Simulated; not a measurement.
Worked example: self-consistent single point of a (111) slab of Li2S (cut from a parent of space group no. 225; 9 atoms in the cell) in the unnamed code.

Level of theory: LDA (PW92), default PAW files made with PBE (plane waves; the unnamed code).

```xyz
9
Lattice="4.0244 0.0000 0.0000 2.0122 3.4853 0.0000 0.0000 0.0000 22.2148" Properties=species:S:1:pos:R:3 pbc="T T T"
Li     4.0244     2.3235     7.0000
Li     2.0122     1.1618     8.6430
Li     0.0000     0.0000    10.2859
Li     4.0244     2.3235    11.9289
Li     2.0122     1.1618    13.5719
Li     4.0244     0.0000    15.2148
S      0.0000     0.0000     7.8215
S      2.0122     1.1618    11.1074
S      4.0244     2.3235    14.3934
```

Reference input (self-consistent single point, DFT, LDA (PW92), plane waves, default PAW files made with PBE): basis.ecutwfc = 420 eV; kpoints.mp_grid.grid = 7 7 1; hamiltonian.xc = lda; hamiltonian.pseudopotentials = {kind: paw} (the program's default PAW files); scf.occupations.method = fermi_dirac; scf.occupations.width = 0.01 eV. This run's input differs from it in these lines:

Input for the unnamed code:
```diff
@@ -19,3 +19,3 @@
 kpoints:
-  mp_grid: { grid: [7, 7, 1] }
+  mp_grid: { grid: [4, 4, 1] }
 hamiltonian:
```

Output, abridged:

```
SCF iter   1: F=—  HF=-3830.238836 eV  |F-HF|=—  |Δ(HF+E_count)|=         —  Δρ=3.86e-3  dr2=2.58e-2  ethr=1.77e-3  ⟨swp⟩=8.2  Hψ=602  notcnv=0
all-band conjugate gradients solve this SCF's bands
preconditioner: auto → Resta (q_TF=auto, 1.904 Å⁻¹)
SCF iter   2: F=—  HF=-3830.208759 eV  |F-HF|=—  |Δ(HF+E_count)|=   3.01e-2  Δρ=1.82e-3  dr2=5.55e-3  ethr=7.16e-5  ⟨swp⟩=2.5  Hψ=238  notcnv=0  defer=12
SCF iter   3: F=—  HF=-3830.203448 eV  |F-HF|=—  |Δ(HF+E_count)|=   5.31e-3  Δρ=2.36e-4  dr2=2.94e-4  ethr=1.54e-5  ⟨swp⟩=3.8  Hψ=210  notcnv=0  defer=12
SCF iter   4: F=—  HF=-3830.203404 eV  |F-HF|=—  |Δ(HF+E_count)|=   4.39e-5  Δρ=8.70e-5  dr2=3.44e-5  ethr=8.18e-7  ⟨swp⟩=2.2  Hψ=155  notcnv=0  defer=12
SCF iter   5: F=—  HF=-3830.203420 eV  |F-HF|=—  |Δ(HF+E_count)|=   1.65e-5  Δρ=2.71e-5  dr2=2.01e-6  ethr=9.56e-8  ⟨swp⟩=2.8  Hψ=164  notcnv=0  defer=12
SCF iter   6: F=-3830.203420 eV  HF=-3830.203420 eV  |F-HF|=1.96e-8  |Δ(HF+E_count)|=   9.78e-8  Δρ=4.16e-6  dr2=7.29e-8  ethr=2.78e-10  ⟨swp⟩=19.2  Hψ=651  notcnv=0
SCF 1 converged in 6 iterations: F = -3830.203420 eV  dr2 = 7.29e-8
Free energy (F): -3830.203420 eV
Internal energy: -3830.203420 eV  (E = F + TS)
E sigma→0 (E₀):  -3830.203420 eV
Fermi energy:    0.119101 eV
--- Forces (eV/Å), atoms counted from 1 ---
  atom   1  Li     0.00000000    -0.00000000     0.43389112
  atom   2  Li     0.00000000     0.00000000     0.03564740
  atom   3  Li    -0.00000000    -0.00000000     0.01420127
  atom   4  Li    -0.00000000     0.00000000    -0.01420127
  atom   5  Li     0.00000000    -0.00000000    -0.03564740
  atom   6  Li     0.00000000     0.00000000    -0.43389112
  atom   7  S      0.00000000    -0.00000000    -0.24110559
  atom   8  S      0.00000000     0.00000000     0.00000000
  atom   9  S      0.00000000     0.00000000     0.24110559
--- Stress (GPa, compression-positive) ---
       -1.838366       0.000000       0.000000
        0.000000      -1.838366      -0.000000
        0.000000      -0.000000      -1.121496
  P = ⅓ Tr σ = -1.5994 GPa (-15.994 kbar)
  The stress holds the Pulay correction. Without it, at fixed plane waves, as pw.x and ABINIT print it: P = -1.6022 GPa
```

The run converged in 6 iterations. Against the reference run the free energy goes up by 1.7 meV/atom, the largest force hardly changes (0.430 to 0.434 eV/Å) and the gap on the mesh hardly changes (2.999 to 2.995 eV).

The starting cell has typed, rounded lattice constants, without a prior relaxation at this level. The slab is cut from that crystal, and its faces are unrelaxed. Its lattice was rescaled by up to half a per cent. Spin polarisation is off, though cut faces can carry moments; a gap of a slab can lie between surface states.
